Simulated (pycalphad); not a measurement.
# Phase fractions of Ti-9.885Ta (wt.%)

CALPHAD calculation (pycalphad, COST 507 light-alloy database (1999)), 1 atm. The data set is of 1999 and partly superseded. Phase fractions are per mole of atoms. Kinetics are ignored, which matters at the lower temperatures.

| T (°C) | LIQUID | BCC_A2 | HCP_A3 |
|---|---|---|---|
| 877 | - | 1.000 | - |
| 777 | - | 0.109 | 0.891 |
| 527 | - | - | 1.000 |
| 427 | - | 0.011 | 0.989 |
| 327 | - | 0.019 | 0.981 |
| 227 | - | 0.024 | 0.976 |

BCC_A2 is bcc; HCP_A3 is hcp.
